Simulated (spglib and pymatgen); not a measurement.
# NaCu$_{3}$O$_{2}$: one structure

Space group Ibam (No. 72); a = 5.9576 Å, b = 9.5621 Å, c = 5.5521 Å, α = 90.00°, β = 90.00°, γ = 90.00°

```csv
atom,site,symmetry,x,y,z
Na,4b,222,0.0000,0.5000,0.2500
Cu,4c,..2/m,0.0000,0.0000,0.0000
Cu,8e,-1,0.2500,0.2500,0.2500
O,8j,..m,0.2449,0.3810,0.0000
```

Problem. List the strongest reflections for Cu Kα radiation (λ = 1.54184 Å).

Solution. Simulated powder pattern, Cu Kα, λ = 1.54184 Å (kinematic, ideal powder, no thermal factors, no anomalous dispersion; the 30 strongest lines at most, above 1 %, up to 2θ = 90°):

| 2θ (°) | I/Imax (%) | hkl |
|---|---|---|
| 17.54 | 21 | (110) |
| 18.56 | 8.4 | (020) |
| 28.84 | 8.0 | (121) |
| 30.00 | 9.4 | (200) |
| 31.84 | 5.2 | (130) |
| 32.25 | 4.4 | (002) |
| 35.51 | 100 | (220) |
| 36.94 | 29 | (112) |
| 37.46 | 56 | (022) |
| 37.63 | 32 | (040) |
| 44.62 | 23 | (202) |
| 45.95 | 16 | (132) |
| 48.72 | 14 | (222) |
| 50.37 | 10 | (042) |
| 57.90 | 7.7 | (312) |
| 59.75 | 34 | (242) |
| 60.84 | 6.3 | (152) |
| 62.34 | 11 | (400) |
| 64.70 | 4.9 | (332) |
| 66.54 | 15 | (260) |
| 67.48 | 8.5 | (004) |
| 67.80 | 8.0 | (062) |
| 75.05 | 13 | (422) |
| 75.16 | 7.7 | (440) |
| 75.89 | 2.6 | (262) |
| 77.33 | 2.7 | (352) |
| 78.63 | 17 | (224) |
| 79.92 | 6.4 | (044) |
| 80.33 | 4.8 | (080) |
| 84.15 | 3.5 | (442) |

The structure is the DFT-relaxed one (GGA, GGA+U or r2SCAN) of Materials Project entry mp-1101713. Analysis: spglib and pymatgen, 0.01 Å.
